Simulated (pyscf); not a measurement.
HO–SiH₂–O–SiH₃ + Br–B(Br)–Br -> H₃Si–O–SiH₂–O–B(Br)–Br + HBr, a four-centre exchange (singlet surface; H–O, B–Br broken, B–O, Br–H formed). PySCF, gas phase, ωB97X-D3(BJ)/def2-SVP geometries. Energies in kJ/mol from the separated reactants.

Small-basis levels: PySCF, no dispersion term, spherical d functions. AM1 to PM7: differences of heats of formation from MOPAC, which are fitted to 298 K values and so differ in kind from electronic energies by zero-point and thermal terms. GFN2-xTB: tblite. Cost: rough CPU time at the saddle relative to B3LYP/6-31G*+LANL2DZ, from one job on a shared machine.

| level | barrier | reaction energy | cost |
|---|---|---|---|
| HF/STO-3G | -0.6 | -121.7 | 0.1 |
| HF/3-21G | -14.5 | -128.7 | 0.3 |
| MP2/6-31G*+LANL2DZ | 68.6 | -59.5 | 0.2 |
| BP86/6-31G*+LANL2DZ | 34.5 | -54.7 | 2 |
| B3LYP/STO-3G | -87.6 | -132.5 | 0.9 |
| B3LYP/3-21G | -55.5 | -110.5 | 1 |
| GFN2-xTB | -4.6 | -121.6 | – |
| PM3 | -67.3 | -148.4 | – |
| PM7 | -23.5 | -94.0 | – |
| ωB97M-D3(BJ)/def2-TZVP | 29.2 | -76.0 | – |

Against the last row the barrier runs from -116.8 (B3LYP/STO-3G) to +39.4 kJ/mol (MP2/6-31G*+LANL2DZ). At HF/STO-3G, HF/3-21G, B3LYP/STO-3G, B3LYP/3-21G, GFN2-xTB, PM3, PM7 this geometry lies under one side, so the entry may be no barrier of that level: it is a single point on another level's saddle. ωB97M-D3(BJ)/def2-TZVP has limits of its own. On the reactant side the descent ends in an adduct with a B–O contact (not fully relaxed), 58.9 kJ/mol under the separated species and 83.3 kJ/mol under the saddle at ωB97X-D3(BJ)/def2-TZVP. What is counted as formed (B–O) is already present as a longer contact in the reactant adduct; forming that adduct is a step of its own. This is the saddle that the search found; another between the same sides may lie lower. In the def2 sets elements up to Kr have no core potential.
